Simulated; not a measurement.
## Ca2NbAlS3O3 (double perovskite-derived) (R3m): converging the G0W0 gap

How do accuracy and time trade against each other in G0W0 on Ca2NbAlS3O3 (double perovskite-derived) (R3m)?

Calculated with an electronic-structure code; G0W0 on PBE, plane waves, PAW; PAW set soft_1.

**1. The structure**

The structure is trigonal, space group R3m (No. 160). Conventional cell: a = 6.043 Å, b = 6.043 Å, c = 15.301 Å, α = 90.00°, β = 90.00°, γ = 120.00°. Ca has 6 S at 2.97 to 3.21 Å and 6 O at 3.02 Å nearest. Nearest to Ca lie 3 O at 2.74 Å and 6 S at 3.04 Å and 1 Al at 3.07 Å. Al has 3 O at 1.90 Å and 3 S at 2.41 Å nearest. Nearest to Nb lie 3 O at 2.01 Å and 3 S at 2.42 Å. Nearest to O lie 1 Al at 1.90 Å and 1 Nb at 2.01 Å and 3 Ca at 2.74 to 3.02 Å. Nearest to S lie 1 Al at 2.41 Å and 1 Nb at 2.42 Å and 4 Ca at 2.97 to 3.21 Å. It derives from Ca2NbAlO6. Farther neighbours and most contacts between anions are not listed.

The structure was relaxed with PBE. The runs that relaxed it are not among those shown.

**2. 205 empty bands, screening to 68 eV**

G0W0 replaces the xc potential by the self-energy, built once from these orbitals. Only a window of levels is corrected, while the sums run over the empty bands that the input names. This step takes PAW set soft_1 files.

input.yaml

```yaml
crystal:
  lattice:
    - [3.0216881574, 1.7445724711, 5.100479631]
    - [-3.0216881574, 1.7445724711, 5.100479631]
    - [0.0, -3.4891449422, 5.100479631]
  atoms:
    - { symbol: Ca, position: [0.7568350626, 0.7568350626, 0.7568350626] }
    - { symbol: Ca, position: [0.2289169269, 0.2289169269, 0.2289169269] }
    - { symbol: Al, position: [1.0282501309, 0.0282501309, 0.0282501309] }
    - { symbol: Nb, position: [0.4763475797, 0.4763475797, 0.4763475797] }
    - { symbol: O, position: [0.7678334106, 0.2468049473, 0.2468049473] }
    - { symbol: S, position: [0.7539247535, 0.7539247535, 0.2403574877] }
    - { symbol: O, position: [0.2468049473, 0.2468049473, 0.7678334106] }
    - { symbol: S, position: [0.2403574877, 0.7539247535, 0.7539247535] }
    - { symbol: O, position: [0.2468049473, 0.7678334106, 0.2468049473] }
    - { symbol: S, position: [0.7539247535, 0.2403574877, 0.7539247535] }
kpoints:
  mp_grid: { grid: [4, 4, 4] }
hamiltonian:
  xc: pbe
  pseudopotentials: { kind: paw, paw: { folder: soft_1 } }
scf:
  occupations: { method: fixed }
gw:
  n_empty_bands: 205
  ecut_chi: 68
  qp_bands: [v3, c3]
  qp_kpoints: band_edges
  screening: { model: contour_deformation }
```

Launch:

```sh
$ dft run input.yaml --threads 2 --pin off --max-ram 92160MiB --backend cuda --events-out ev --progress --plain --runs-dir out --devices 1 --max-vram 13GiB
```

Numbers of over 12 decimals in the logs are rounded to 6 here.

The log of the run:

```text
GPUs: using 1 of 1 available (devices: 1).
Engine: dft, x86_64-unknown-linux-gnu
Pseudopotentials: kind: paw
Pseudopotential: Ca, paw, valence charge 10, recommended cutoff 420 eV (normal), soft_1/Ca.paw
Pseudopotential: Al, paw, valence charge 3, recommended cutoff 420 eV (normal), soft_1/Al.paw
Pseudopotential: Nb, paw, valence charge 13, recommended cutoff 420 eV (normal), soft_1/Nb.paw
Pseudopotential: O, paw, valence charge 6, recommended cutoff 420 eV (normal), soft_1/O.paw
Pseudopotential: S, paw, valence charge 6, recommended cutoff 420 eV (normal), soft_1/S.paw
Functional definition: PBE
  parameter kappa = 0.804
  parameter beta = 0.066725
  exchange = pbe_x(kappa = kappa, mu = beta*pi^2/3)
  correlation = pbe_c(beta = beta)
device memory: the entry about to start is reckoned to put 2.4 GiB on a device that reports 43.1 GiB free (of which the cap on the GPU budget leaves the run 13.0 GiB)
GPU FFT provider: cuFFT
GPU libraries: cuBLAS 13.8.2, cuFFT 12.4.0, cuSOLVER 12.3.4
Crystal: 10 atoms, lattice volume = 161.325 Å³
Basis set: ecut = 420 eV, 3173 PW (Γ)
Bands: 46, of which v1, the nominal top of the filled ones, is band 36 counted from 1 (35 counted from 0)
Symmetry: 6 space group operations
Space group: R3m (ITA 160), of the structure as read, at distance tolerance 5.4e-5 Å
k-points: 13 of 64 (time reversal used)
Non-local potential: Ca, projectors of the file, l = 0: 3, l = 1: 2, l = 2: 2
Non-local potential: Al, projectors of the file, l = 0: 2, l = 1: 2, l = 2: 1
Non-local potential: Nb, projectors of the file, l = 0: 3, l = 1: 2, l = 2: 2, l = 3: 1
Non-local potential: O, projectors of the file, l = 0: 2, l = 1: 2, l = 2: 1
Non-local potential: S, projectors of the file, l = 0: 2, l = 1: 2, l = 2: 1
PAW form: soft (Blöchl's): semilocal exchange-correlation on the pseudo side does not see the compensation charge
PAW one-centre angular grid: Ca, 110 points (default); XC on 64 Gauss nodes
PAW one-centre angular grid: Al, 110 points (default); XC on 64 Gauss nodes
PAW one-centre angular grid: Nb, 590 points (default); XC on 64 Gauss nodes
PAW one-centre angular grid: O, 110 points (default); XC on 64 Gauss nodes
PAW one-centre angular grid: S, 110 points (default); XC on 64 Gauss nodes
Initial density: superposition of atomic densities (chi_scale 0.1, normalization cell, long waves kept (reshape's long-wave potential 0.02 eV rms))
Initial wavefunctions: pseudopotential atomic-orbital guess
GPU buffer pool allocated for 91125 grid points (all kernels)
GPU transforms: local potential and band sums: pruned to the plane-wave sphere, on 45×45×45
Functional: x = pbe(κ = 0.804, μ = 0.219515), c = pbe(β = 0.066725)
SCF iter   1: F=—  HF=-13148.372283 eV  |F-HF|=—  |Δ(HF+E_count)|=         —  Δρ=7.64e-2  dr2=1.75e1  ethr=3.10e-3  ⟨swp⟩=8.2  Hψ=3378  notcnv=0  defer=88
preconditioner: auto → Resta (q_TF=auto, 2.385 Å⁻¹)  ε∞=6.5  [insulator: Δε(μ)=1.402 eV  Ē_g=8.635 eV  n_scr=32 (ndim 8)  ℏωp=20.3 eV  f_vac=0.000  ε∞_Penn≈6.5]
SCF iter   2: F=—  HF=-13144.328593 eV  |F-HF|=—  |Δ(HF+E_count)|=    4.04e0  Δρ=3.44e-2  dr2=3.34e0  ethr=3.10e-3  ⟨swp⟩=6.1  Hψ=1616  notcnv=0  defer=93
SCF iter   3: F=—  HF=-13143.657962 eV  |F-HF|=—  |Δ(HF+E_count)|=   6.71e-1  Δρ=2.27e-2  dr2=1.32e0  ethr=3.10e-3  ⟨swp⟩=3.8  Hψ=1149  notcnv=0  defer=96
SCF iter   4: F=—  HF=-13143.429764 eV  |F-HF|=—  |Δ(HF+E_count)|=   2.28e-1  Δρ=8.96e-3  dr2=1.84e-1  ethr=1.84e-3  ⟨swp⟩=2.9  Hψ=837  notcnv=0  defer=99
SCF iter   5: F=—  HF=-13143.395244 eV  |F-HF|=—  |Δ(HF+E_count)|=   3.45e-2  Δρ=2.53e-3  dr2=1.34e-2  ethr=2.56e-4  ⟨swp⟩=2.8  Hψ=986  notcnv=0  defer=101
SCF iter   6: F=—  HF=-13143.397924 eV  |F-HF|=—  |Δ(HF+E_count)|=   2.68e-3  Δρ=6.48e-4  dr2=9.56e-4  ethr=1.86e-5  ⟨swp⟩=2.8  Hψ=877  notcnv=0  defer=101
SCF iter   7: F=—  HF=-13143.398406 eV  |F-HF|=—  |Δ(HF+E_count)|=   4.83e-4  Δρ=2.84e-4  dr2=2.67e-4  ethr=1.33e-6  ⟨swp⟩=2.0  Hψ=964  notcnv=0  defer=101
SCF iter   8: F=—  HF=-13143.398391 eV  |F-HF|=—  |Δ(HF+E_count)|=   1.52e-5  Δρ=9.35e-5  dr2=2.89e-5  ethr=3.70e-7  ⟨swp⟩=2.0  Hψ=763  notcnv=0  defer=101
SCF iter   9: F=—  HF=-13143.398391 eV  |F-HF|=—  |Δ(HF+E_count)|=   3.88e-7  Δρ=2.59e-5  dr2=1.29e-6  ethr=4.01e-8  ⟨swp⟩=2.0  Hψ=826  notcnv=0  defer=94
SCF iter  10: F=—  HF=-13143.398392 eV  |F-HF|=—  |Δ(HF+E_count)|=   3.88e-7  Δρ=5.46e-6  dr2=1.01e-7  ethr=1.39e-10  ⟨swp⟩=13.5  Hψ=3580  notcnv=0
SCF iter  11: F=-13143.398392 eV  HF=-13143.398392 eV  |F-HF|=1.10e-9  |Δ(HF+E_count)|=   3.13e-8  Δρ=1.49e-6  dr2=6.93e-9  ethr=1.39e-10  ⟨swp⟩=2.2  Hψ=1183  notcnv=0
SCF 1 converged in 11 iterations: F = -13143.398392 eV  dr2 = 6.93e-9
  greatest PAW one-centre occupation: 0.999 electrons in one spin orbital (limit 2), on the Nb atom at site 3 (counted from 0), in its partial waves of l = 0
device memory: the entry about to start is reckoned to put 2.9 GiB (of the 2.9 GiB reckoned in all, the device holds 0.1 GiB already) on a device that reports 44.8 GiB free (of which the cap on the GPU budget leaves the run 13.0 GiB)
NSCF: frozen V_eff on 13 k-points
the band table was solved once the SCF had ended and its energy, with any forces and stress, was formed, with the checks that follow a solve (2378 applications of the Hamiltonian). They found nothing against the state; the energy, forces and stress were not computed again (output.eigenvalues in the input reference)
device memory: the entry about to start is reckoned to put 3.3 GiB on a device that reports 44.7 GiB free (of which the cap on the GPU budget leaves the run 13.0 GiB)
NSCF: frozen V_eff on 13 k-points
G₀W₀ screening: q 1/13
[... further progress lines ...]
device memory: the entry about to start is reckoned to put 1.0 GiB on a device that reports 43.0 GiB free (of which the cap on the GPU budget leaves the run 13.0 GiB)
NSCF: frozen V_eff on 1 k-points
device memory: the entry about to start is reckoned to put 1.0 GiB on a device that reports 43.0 GiB free (of which the cap on the GPU budget leaves the run 13.0 GiB)
NSCF: frozen V_eff on 1 k-points
device memory: the entry about to start is reckoned to put 1.0 GiB on a device that reports 42.9 GiB free (of which the cap on the GPU budget leaves the run 13.0 GiB)
NSCF: frozen V_eff on 1 k-points
SCF converged after 11 iterations
Free energy (F): -13143.398392 eV
Harris-Foulkes:  -13143.398392 eV  (|F-HF|=1.10e-9)
Internal energy: -13143.398392 eV  (E = F + TS)
E sigma→0 (E₀):  -13143.398392 eV
Fermi energy:    9.470370 eV
--- Per-component energies (eV) ---
  E_band       = -408.725887
  E_kinetic    = 1732.764426
  E_local      = -3916.346404  (includes V_loc(G=0)·N_el)
  E_nonlocal   = 538.892024
  E_hartree    = 1366.666372
  E_xc         = -946.360654
  E_vxc        = -1076.919638  (∫ρ·V_xc dr)
  E_paw        = -7592.843165  (= ΣΔE_a)
  E_vpaw       = -420.449385  (= ΣTr[D̂ρ^β])
  E_aug_tail   = 0.002299  (compensation charges beyond the density's cutoff)
  E_ewald      = -4326.173290
  E_smearing   = -0.000000  (= −TS)
  E_closure    = -0.000000  (closes the sum)
  Σ components = -13143.398392   (vs F -13143.398392, Δ=0.00e0)
--- Band table (eV; the first three rows and the last of 13) ---
  k-point 0: bands = [... 32 lower, 7.3228, 9.4282, 9.4704, 9.4704, 9.7689, 10.0001, 10.0001, 11.0399, ... 6 higher]
  k-point 1: bands = [... 32 lower, 7.1717, 8.3120, 8.4343, 9.4017, 9.9535, 10.3161, 10.4390, 11.4503, ... 6 higher]
  k-point 2: bands = [... 32 lower, 7.2228, 7.3753, 7.5620, 9.3108, 9.9816, 10.5494, 10.6567, 11.8338, ... 6 higher]
  k-point 12: bands = [... 32 lower, 6.2849, 9.2767, 9.2992, 9.2992, 9.8512, 10.3041, 10.3041, 12.3156, ... 6 higher]
--- G₀W₀: contour deformation, 8 samples at zero and on the imaginary axis and 2 off it, 64 q-points, 205 empty bands' worth ---
  eigenvalues of the whole cell's RPA ε∞ on this k-mesh (on a slab, of 1 + 4πα/V) = 6.2457, 75.8099, 75.8099; static W/v taken at q = 0 is 0.009431
  bands read: the sum over 241 bands ends inside a degenerate multiplet in 1 slot, whose members it reads at an even weight; the widest, k=7: bands 241 to 242 (counted from 1) at 1/2 each
  gw.qp_kpoints: band_edges: 10 of 13 stored k-points solved, in 1 pass; an edge of the gap read off the rows below is read off those points alone
    valence top: of the k-points left out ik 5 came nearest to being solved in a further pass, in band 36 (counted from 1, as in the quasiparticle table): it holds the edge there only if its correction is more favourable than any solved in that band by at least 0.966 eV; those differ by 0.150 eV
    conduction bottom: of the k-points left out ik 4 came nearest to being solved in a further pass, in band 38 (counted from 1, as in the quasiparticle table): it holds the edge there only if its correction is more favourable than any solved in that band by at least 0.582 eV; those differ by 0.147 eV
    ik  band        ε_KS         Σx   Σc(E_QP)       V_xc       Z   E_QP_lin       E_QP  E_QP is
     0    34      9.4282   -18.5202     2.3435   -16.1114  0.6830     9.3625     9.3629  root
     0    35      9.4704   -17.3840     0.9129   -16.6564  0.6779     9.6530     9.6557  root
     0    36      9.4704   -17.3840     0.9129   -16.6564  0.6779     9.6530     9.6557  root
     0    37      9.7689   -12.3539    -4.4285   -17.4028  0.6729    10.4283    10.3894  root
     0    38     10.0001   -13.4582    -3.4893   -17.4794  0.6690    10.5568    10.5319  root
     0    39     10.0001   -13.4582    -3.4893   -17.4794  0.6690    10.5568    10.5319  root
     1    34      8.3120   -18.2681     2.3489   -15.9794  0.6845     8.3739     8.3723  root
     1    35      8.4343   -18.5970     2.5785   -16.0389  0.6480     8.4547     8.4547  root
     1    36      9.4017   -18.0635     1.8458   -16.2565  0.6770     9.4404     9.4406  root
     1    37      9.9535   -12.7769    -4.4910   -17.9126  0.6629    10.6438    10.5981  root
     1    38     10.3161   -12.7305    -4.5308   -17.8423  0.6393    10.9242    10.8972  root
     1    39     10.4390   -13.2001    -4.4910   -18.3033  0.6313    11.0715    11.0513  root
     2    34      7.3753   -19.7231     3.4002   -16.2591  0.6489     7.3113     7.3115  root
     2    35      7.5620   -19.6872     3.3091   -16.3520  0.6435     7.5359     7.5360  root
     2    36      9.3108   -18.1195     1.9443   -16.2108  0.6729     9.3463     9.3465  root
     2    37      9.9816   -12.6524    -4.5410   -17.8361  0.6618    10.6671    10.6242  root
     2    38     10.5494   -12.9487    -4.9334   -18.4892  0.6188    11.1697    11.1565  root
     2    39     10.6567   -13.3471    -4.9088   -18.9115  0.6339    11.3429    11.3123  root
     3    34      8.2317   -17.9878     2.4791   -15.5056  0.7336     8.2285     8.2285  root
     3    35      8.2757   -18.0215     2.2365   -15.8415  0.7125     8.3332     8.3323  root
     3    36      9.3969   -18.1963     1.9587   -16.2856  0.6771     9.4446     9.4449  root
     3    37      9.9122   -12.8172    -4.5618   -18.0252  0.6640    10.6102    10.5585  root
     3    38     10.3717   -12.8602    -4.4823   -17.9298  0.6336    10.9882    10.9590  root
     3    39     10.5739   -13.6391    -4.5603   -18.8486  0.6259    11.2281    11.2232  root
[...]
10    38     10.4301   -13.1513    -4.6268   -18.3986  0.6230    11.0701    11.0506  root
    10    39     10.6942   -13.7214    -4.7339   -19.1372  0.6283    11.3766    11.3763  root
    12    34      9.2767   -18.0863     2.3173   -15.6715  0.6780     9.1781     9.1792  root
    12    35      9.2992   -18.0775     1.7088   -16.4658  0.6730     9.3952     9.3963  root
    12    36      9.2992   -18.0775     1.7088   -16.4658  0.6730     9.3952     9.3963  root
    12    37      9.8512   -12.8011    -4.4659   -17.8729  0.6640    10.5081    10.4572  root
    12    38     10.3041   -13.0782    -4.6218   -18.3791  0.6287    10.9896    10.9832  root
    12    39     10.3041   -13.0782    -4.6218   -18.3791  0.6287    10.9896    10.9832  root
```

Wall time 14 s (1 × NVIDIA H100 80GB HBM3 (shared by 6 runs) with 2 threads of AMD EPYC 7R13 (Zen 3), shared host); peak memory 1.4 GiB; 20 s of CPU time.

Numbers from this step:

```yaml
bands_summed: 241
rpa_eps_infinity_on_this_mesh_eigenvalues: 6.246, 75.81, 75.81
plane_waves_in_the_screening_matrix: 181
q_points_in_the_mesh: 64
g0w0_gap_on_the_mesh: 0.7337 eV
k_of_the_valence_top: 0, 0, 0
k_of_the_conduction_bottom: 0, 0, 0
starting_gap_on_the_mesh: 0.2986 eV
z_at_the_valence_top: 0.6779
z_at_the_conduction_bottom: 0.6729
least_direct_g0w0_gap_on_the_computed_points: 0.7337 eV
```

The gap on the mesh goes from 0.30 eV to 0.73 eV, a correction of +0.44 eV. Between the two edge states, bare exchange in place of the xc potential would open the gap by 5.78 eV, and correlation takes back 5.34 eV.

**3. 811 empty bands, screening to 170 eV**

Bands and screening cutoff are moved together, since each hides the error of the other.

input.yaml: that of step 2 with these lines changed.

```diff
@@ -24,4 +24,4 @@
 gw:
-  n_empty_bands: 205
-  ecut_chi: 68
+  n_empty_bands: 811
+  ecut_chi: 170.0
   qp_bands: [v3, c3]
```

The log of the run:

```text
GPUs: using 1 of 1 available (devices: 1).
[...]
GPU FFT provider: cuFFT
GPU libraries: cuBLAS 13.8.2, cuFFT 12.4.0, cuSOLVER 12.3.4
Crystal: 10 atoms, lattice volume = 161.325 Å³
Basis set: ecut = 420 eV, 3173 PW (Γ)
Bands: 46, of which v1, the nominal top of the filled ones, is band 36 counted from 1 (35 counted from 0)
Symmetry: 6 space group operations
[...]
k-points: 13 of 64 (time reversal used)
[...]
GPU buffer pool allocated for 91125 grid points (all kernels)
[...]
SCF iter   1: F=—  HF=-13148.372283 eV  |F-HF|=—  |Δ(HF+E_count)|=         —  Δρ=7.64e-2  dr2=1.75e1  ethr=3.10e-3  ⟨swp⟩=8.2  Hψ=3378  notcnv=0  defer=88
[...]
SCF iter  11: F=-13143.398392 eV  HF=-13143.398392 eV  |F-HF|=1.10e-9  |Δ(HF+E_count)|=   3.13e-8  Δρ=1.49e-6  dr2=6.93e-9  ethr=1.39e-10  ⟨swp⟩=2.2  Hψ=1183  notcnv=0
SCF 1 converged in 11 iterations: F = -13143.398392 eV  dr2 = 6.93e-9
[...]
NSCF: frozen V_eff on 13 k-points
[...]
G₀W₀ screening: q 1/13
[... further progress lines ...]
[...]
SCF converged after 11 iterations
Free energy (F): -13143.398392 eV
[...]
Internal energy: -13143.398392 eV  (E = F + TS)
E sigma→0 (E₀):  -13143.398392 eV
Fermi energy:    9.470370 eV
[...]
--- Band table (eV; the first three rows and the last of 13) ---
  k-point 0: bands = [... 32 lower, 7.3228, 9.4282, 9.4704, 9.4704, 9.7689, 10.0001, 10.0001, 11.0399, ... 6 higher]
  k-point 1: bands = [... 32 lower, 7.1717, 8.3120, 8.4343, 9.4017, 9.9535, 10.3161, 10.4390, 11.4503, ... 6 higher]
  k-point 2: bands = [... 32 lower, 7.2228, 7.3753, 7.5620, 9.3108, 9.9816, 10.5494, 10.6567, 11.8338, ... 6 higher]
  k-point 12: bands = [... 32 lower, 6.2849, 9.2767, 9.2992, 9.2992, 9.8512, 10.3041, 10.3041, 12.3156, ... 6 higher]
[...]
`?` marks the rows in doubt; gw_qp.tsv's column doubts and the gw_qp event give each row's grounds
[...]
0    34      9.4282   -18.5202     1.9253   -16.1114  0.6776     8.9254     8.9446  root
     0    35      9.4704   -17.3840     0.5100   -16.6564  0.6712     9.2462     9.2528  root
     0    36      9.4704   -17.3840     0.5100   -16.6564  0.6712     9.2462     9.2528  root
     0    37      9.7689   -12.3539    -4.7324   -17.4028  0.6679    10.0948    10.0854  root
     0    38     10.0001   -13.4582    -3.8476   -17.4794  0.6615    10.1782    10.1736  root
     0    39     10.0001   -13.4582    -3.8476   -17.4794  0.6615    10.1782    10.1736  root
     1    34      8.3120   -18.2681     1.9347   -15.9794  0.6748     7.9942     7.9580  root
     1    35      8.4343   -18.5970     2.1760   -16.0389  0.6388     8.0874     8.0522  root
[...]
7    37      9.8420   -12.6675    -4.7535   -17.7350  0.6611    10.1669    10.1560  root ?
[...]
12    36      9.2992   -18.0775     1.3226   -16.4658  0.6664     8.9810     9.0101  root
    12    37      9.8512   -12.8011    -4.7843   -17.8729  0.6590    10.1648    10.1388  root
    12    38     10.3041   -13.0782    -4.9722   -18.3791  0.6197    10.6332    10.6328  root
    12    39     10.3041   -13.0782    -4.9722   -18.3791  0.6197    10.6332    10.6328  root
```

Run time: 83 s. Hardware: 1 × NVIDIA H100 80GB HBM3 (shared by 6 runs) with 2 threads; peak memory 3.4 GiB.

This step gave:

```
bands summed                                 : 847
RPA ε∞ on this mesh (eigenvalues)            : 6.185, 74.10, 74.10
plane waves in the screening matrix          : 839
q-points in the mesh                         : 64
G0W0 gap on the mesh                         : 0.8326 eV
k of the valence top                         : 0, 0, 0
k of the conduction bottom                   : 0, 0, 0
starting gap on the mesh                     : 0.2986 eV
Z at the valence top                         : 0.6712
Z at the conduction bottom                   : 0.6679
least direct G0W0 gap on the computed points : 0.8326 eV
```

Against the run with 4×4×4 mesh, 205 empty bands, screening to 68 eV, PAW set soft_1 files, the gap moves by +0.10 eV.

**4. Convergence and cost**

Times are wall times on 1 × NVIDIA H100 80GB HBM3 (shared by 6 runs) with 2 threads of AMD EPYC 7R13 (Zen 3), shared host, good to a factor of about two.

```csv
mesh,files,frequency,bands summed,cutoff (eV),start (eV),G0W0 (eV),time,host memory (GiB)
4×4×4,PAW set soft_1,contour deformation,241,68,0.299,0.734,14 s,1.4
4×4×4,PAW set soft_1,contour deformation,847,170,0.299,0.833,83 s,3.4
```

How the two edges are built up, in eV (the quasiparticle level is the starting level plus Σx plus Σc less Vxc):

```
      run               edge  start      Σx     Σc     Vxc     Z     QP
241 bands        valence top   9.47  -17.38   0.91  -16.66  0.68   9.66
241 bands  conduction bottom   9.77  -12.35  -4.43  -17.40  0.67  10.39
847 bands        valence top   9.47  -17.38   0.51  -16.66  0.67   9.25
847 bands  conduction bottom   9.77  -12.35  -4.73  -17.40  0.67  10.09
```

**5. Summary of results**

```yaml
241_bands_68_ev: 0.734 eV
847_bands_170_ev: 0.833 eV
estimated_limit_in_bands_and_cutoff: 0.87 eV
mesh_and_start: 4×4×4, PBE
```

**Reading.** A line in one over the bands through the two rungs gives 0.87 eV, +0.04 eV from the top rung; with two points alone it is an unchecked estimate. The rungs stand 0.14 eV (241 bands) and 0.04 eV (847 bands) from it. From 241 to 847 bands the gap moves by +0.10 eV while the time grows 6.0-fold. Σc changes by −0.40 eV at the valence top and −0.30 eV at the conduction bottom, so the levels themselves move more than the gap between them. The 4×4×4 mesh is coarse for this cell (its supercell is 25 Å along the shortest edge). The RPA ε∞ on it, from the PBE start, is 6.18 and 74.10; such meshes misread the long-range screening, most where the gap is narrow. The RPA ε∞ on this mesh reaches over 25; with a narrow direct gap a coarse mesh can overstate it, and the correction is then too small. The many-body steps are scalar-relativistic: spin-orbit coupling is not in them.

[Paths, hosts, dates, memory and timing lines, banners, echoed tables and standing remarks are left out of the program output.]

[Logs are printed without paths, hosts, clocks, repeated set-up lines and the standing remarks that a program may print on its own settings, such as how far it seeks lower states.]

[Runs of the session that timed out or met a known fault of the program may be left out.]

[Cells called generated may have been cut or substituted from an entry of the Crystallography Open Database or the Materials Project.]

[Hosts, paths, dates, database ids (printed as entryN), source tags and the programs' standing remarks are cut or masked in the printed files.]
